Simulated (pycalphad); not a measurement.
CALPHAD calculation (pycalphad, COST 507 light-alloy database (1999)), 1 atm. The database dates from 1999; later assessments differ in places, in temperatures and in the compounds included. The system is extrapolated from its subsystems; higher-order compounds may be missing.

Q: How does the equilibrium phase assembly of Al-26.59Cu-0.3746Cr (wt.%) change on cooling from 1850 K to 500 K?

A: 
```
T (K)                phases above                phases below
-----  --------------------------  --------------------------
999.8                      liquid            AL11CR2 + liquid
926.5            AL11CR2 + liquid  AL11CR2 + AL13CR2 + liquid
926.3  AL11CR2 + AL13CR2 + liquid            AL13CR2 + liquid
850.2            AL13CR2 + liquid      AL13CR2 + fcc + liquid
820.9      AL13CR2 + fcc + liquid  AL13CR2 + ALCU_THETA + fcc
```
Changes were sought between steps of 25 K, so a narrower field can be missed.

Database names, with the compositions (at.%) that they take in these runs: AL11CR2: Al 85 Cr 15; AL13CR2: Al 87 Cr 13; ALCU_THETA: Al 67 Cu 32.
